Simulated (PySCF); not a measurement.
Gas-phase reaction: 5 InH + NH₃ + 2 C₃H₄ (cyclic) ⇌ 5 InCH₃ + HCN

Energies from PySCF, thermal terms from the rigid-rotor harmonic-oscillator model, ideal gas at 1 bar. † marks an energy on the PBE0/def2-TZVP geometry and frequencies; other levels use their own. MP2 and CCSD(T) freeze the core. All species are closed-shell singlets. In: scalar-relativistic def2 core potential, no spin-orbit coupling. InH, InCH₃: computed as isolated molecules; such fragments, hydroxides, amides, oligomers or adducts are transient or little studied in the gas. MP2 isn't extrapolated to the basis-set limit; its ΔH°(298 K) is -613.0 kJ in def2-SVP and -671.6 kJ in def2-TZVPP. CCSD(T) isn't extrapolated to the basis-set limit; its ΔH°(298 K) is -579.9 kJ in def2-SVP and -633.1 kJ in def2-TZVPP. The harmonic model lacks anharmonicity and excited electronic states, which grow with temperature; levels with a mode under 35 cm⁻¹ are left out.

```json
[
 {"level": "BLYP/def2-TZVP†", "ΔE electronic, kJ": "-623", "ΔH°(298 K), kJ": "-580", "ΔS°(298 K), J/K": "-218", "ΔG°(1800 K), kJ": "-194"},
 {"level": "CCSD(T)/def2-SVP†", "ΔE electronic, kJ": "-624", "ΔH°(298 K), kJ": "-580", "ΔS°(298 K), J/K": "-218", "ΔG°(1800 K), kJ": "-195"},
 {"level": "CCSD(T)/def2-TZVPP†", "ΔE electronic, kJ": "-677", "ΔH°(298 K), kJ": "-633", "ΔS°(298 K), J/K": "-218", "ΔG°(1800 K), kJ": "-248"},
 {"level": "MP2/def2-SVP†", "ΔE electronic, kJ": "-657", "ΔH°(298 K), kJ": "-613", "ΔS°(298 K), J/K": "-218", "ΔG°(1800 K), kJ": "-228"},
 {"level": "MP2/def2-TZVPP†", "ΔE electronic, kJ": "-715", "ΔH°(298 K), kJ": "-672", "ΔS°(298 K), J/K": "-218", "ΔG°(1800 K), kJ": "-286"},
 {"level": "PBE/def2-SVP", "ΔE electronic, kJ": "-598", "ΔH°(298 K), kJ": "-553", "ΔS°(298 K), J/K": "-214", "ΔG°(1800 K), kJ": "-175"},
 {"level": "r2SCAN/def2-TZVP†", "ΔE electronic, kJ": "-657", "ΔH°(298 K), kJ": "-613", "ΔS°(298 K), J/K": "-218", "ΔG°(1800 K), kJ": "-227"},
 {"level": "LDA/def2-TZVP†", "ΔE electronic, kJ": "-642", "ΔH°(298 K), kJ": "-598", "ΔS°(298 K), J/K": "-218", "ΔG°(1800 K), kJ": "-212"},
 {"level": "ωB97X-V/def2-TZVP†", "ΔE electronic, kJ": "-637", "ΔH°(298 K), kJ": "-594", "ΔS°(298 K), J/K": "-218", "ΔG°(1800 K), kJ": "-208"}
]
```
ΔH° is lowest at MP2/def2-TZVPP† and highest at PBE/def2-SVP. No reference value is set beside these.
